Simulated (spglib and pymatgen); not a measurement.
Space group I4/m (No. 87); a = b = 5.3578 Å, c = 7.7386 Å, α = β = γ = 90.00°

```tsv
atom	site	symmetry	x	y	z
Ca	4d	-4..	0.0000	0.5000	0.2500
Ti	2a	4/m..	0.0000	0.0000	0.0000
Mn	2b	4/m..	0.0000	0.0000	0.5000
O	4e	4..	0.0000	0.0000	0.2528
O	8h	m..	0.1974	0.3082	0.0000
```

List the strongest reflections for Co Kα radiation (λ = 1.79026 Å).

Simulated powder pattern, Co Kα, λ = 1.79026 Å (kinematic, ideal powder, no thermal factors, no anomalous dispersion; the 30 strongest lines at most, above 1 %, up to 2θ = 90°):

| 2θ (°) | I/Imax (%) | hkl |
|---|---|---|
| 23.45 | 1.7 | (101) |
| 26.75 | 9.2 | (002) |
| 27.33 | 12 | (110) |
| 38.62 | 100 | (112) |
| 39.04 | 65 | (200) |
| 46.04 | 8.9 | (211)+(121) |
| 47.96 | 9.4 | (202) |
| 55.12 | 31 | (004) |
| 56.40 | 48 | (220) |
| 61.31 | 3.0 | (213)+(123) |
| 62.60 | 1.9 | (114) |
| 63.78 | 4.4 | (310)+(130) |
| 69.60 | 22 | (204) |
| 70.45 | 45 | (312)+(132) |
| 82.80 | 27 | (224) |
| 83.87 | 11 | (400) |
| 88.61 | 1.9 | (141)+(411) |
| 89.22 | 2.9 | (314)+(134) |

Structure: Materials Project mp-1080507, relaxed with DFT. By spglib and pymatgen, symprec 0.01 Å.
